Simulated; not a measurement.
Parameter sweep on C (P-1, 2 atoms in the cell)

```yaml
crystal:
  lattice:
    - [-1.91514, 1.91514, 1.04492]
    - [1.91514, -1.91514, 1.04492]
    - [1.91514, 1.91514, -1.04492]
  atoms:
    - { symbol: C, position: [0.76751, 0.27705, 0.50155] }
    - { symbol: C, position: [0.98249, 0.97295, 0.99845] }
```

Base run A: PBE, self-consistent single point.

Its settings: basis.ecutwfc = 420 eV; kpoints.mp_grid.grid = 14 14 10; hamiltonian.xc = pbe; hamiltonian.pseudopotentials = {kind: paw} (the program's default PAW files); scf.occupations.method = gaussian; scf.occupations.width = 0.1 eV.

The starting cell was generated: these elements placed on a structure prototype, without a prior relaxation; it need not be a known phase or ordering of this composition. Its atoms were displaced at random. In the base run, with a pressure of about -52 GPa the cell is away from its equilibrium volume at this level. The program's pressure includes its estimate of the finite-basis (Pulay) stress.

ΔF is the free energy per atom less that of run A. 

Run A gave: pressure (GPa) -52.15; largest force (eV/Å) 0.589; iterations 6.

Runs:
- B: scf.mixing.algorithm, scf.mixing.beta = anderson, 0.02
- C: scf.mixing.algorithm, scf.mixing.beta = anderson, 0.05
- D: scf.mixing.algorithm, scf.mixing.beta = anderson, 0.1
- E: scf.mixing.algorithm, scf.mixing.beta = anderson, 0.2
- F: scf.mixing.algorithm, scf.mixing.beta = anderson, 0.3
- G: scf.mixing.algorithm, scf.mixing.beta = anderson, 0.5
- H: scf.mixing.algorithm, scf.mixing.beta = anderson, 0.7
- I: scf.mixing.algorithm, scf.mixing.beta = anderson, 0.9
- J: scf.mixing.algorithm, scf.mixing.beta = anderson, 1

Q: Which runs reach the base run's state, and which is quickest in iterations?

A: Runs B, C, D, E, F, G, H, I, J ended on the same solution as A (within 1 meV/atom). The fewest iterations to that state were 4 (I); the most were 7.

```json
[
 {"run": "A", "ΔF (meV/atom)": "0.00", "pressure (GPa)": "-52.15", "largest force (eV/Å)": "0.589", "iterations": "6"},
 {"run": "B", "ΔF (meV/atom)": "0.00", "pressure (GPa)": "-52.15", "largest force (eV/Å)": "0.589", "iterations": "7"},
 {"run": "C", "ΔF (meV/atom)": "0.00", "pressure (GPa)": "-52.15", "largest force (eV/Å)": "0.589", "iterations": "7"},
 {"run": "D", "ΔF (meV/atom)": "0.00", "pressure (GPa)": "-52.15", "largest force (eV/Å)": "0.589", "iterations": "7"},
 {"run": "E", "ΔF (meV/atom)": "0.00", "pressure (GPa)": "-52.15", "largest force (eV/Å)": "0.589", "iterations": "6"},
 {"run": "F", "ΔF (meV/atom)": "0.00", "pressure (GPa)": "-52.15", "largest force (eV/Å)": "0.589", "iterations": "6"},
 {"run": "G", "ΔF (meV/atom)": "0.00", "pressure (GPa)": "-52.15", "largest force (eV/Å)": "0.589", "iterations": "5"},
 {"run": "H", "ΔF (meV/atom)": "0.00", "pressure (GPa)": "-52.15", "largest force (eV/Å)": "0.589", "iterations": "5"},
 {"run": "I", "ΔF (meV/atom)": "0.00", "pressure (GPa)": "-52.15", "largest force (eV/Å)": "0.589", "iterations": "4"},
 {"run": "J", "ΔF (meV/atom)": "0.00", "pressure (GPa)": "-52.15", "largest force (eV/Å)": "0.589", "iterations": "5"}
]
```

Keys are those of the program.
